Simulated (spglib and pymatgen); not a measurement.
Simulated powder pattern, Cu Kα1, λ = 1.54056 Å (kinematic, ideal powder, no thermal factors, no anomalous dispersion; the 14 strongest lines at most, above 1 %, up to 2θ = 90°):

```json
[
 {"2θ (°)": "20.99", "I/Imax (%)": "34"},
 {"2θ (°)": "23.81", "I/Imax (%)": "100"},
 {"2θ (°)": "30.35", "I/Imax (%)": "27"},
 {"2θ (°)": "37.20", "I/Imax (%)": "44"},
 {"2θ (°)": "38.54", "I/Imax (%)": "28"},
 {"2θ (°)": "42.74", "I/Imax (%)": "7.4"},
 {"2θ (°)": "43.46", "I/Imax (%)": "14"},
 {"2θ (°)": "48.74", "I/Imax (%)": "14"},
 {"2θ (°)": "50.15", "I/Imax (%)": "26"},
 {"2θ (°)": "53.31", "I/Imax (%)": "11"},
 {"2θ (°)": "58.90", "I/Imax (%)": "7.9"},
 {"2θ (°)": "59.47", "I/Imax (%)": "15"},
 {"2θ (°)": "62.59", "I/Imax (%)": "9.2"},
 {"2θ (°)": "75.62", "I/Imax (%)": "10"}
]
```

Question: Which structure gives this pattern?
A) Li13In3, Fd-3m, origin choice 1 (No. 227), a = b = c = 13.2158 Å, α = β = γ = 90.00°
B) Li3In, I4/mmm (No. 139), a = b = 4.1615 Å, c = 8.4562 Å, α = β = γ = 90.00°
C) LiIn3, I4/mmm (No. 139), a = b = 4.4760 Å, c = 9.1860 Å, α = β = γ = 90.00°
D) LiMg3, Pmm2 (No. 25), a = 3.1699 Å, b = 5.0499 Å, c = 5.4097 Å, α = β = γ = 90.00°

Answer: B, Li3In, I4/mmm (No. 139), a = b = 4.1615 Å, c = 8.4562 Å, α = β = γ = 90.00°

Other candidates: Li13In3, DFT-relaxed, Materials Project mp-510430; LiMg3, DFT-relaxed, Materials Project mp-1016222; LiIn3, DFT-relaxed, Materials Project mp-973748.

Coordinates from mp-976055 of the Materials Project (computed, not measured). Worked out with spglib and pymatgen to 0.01 Å.
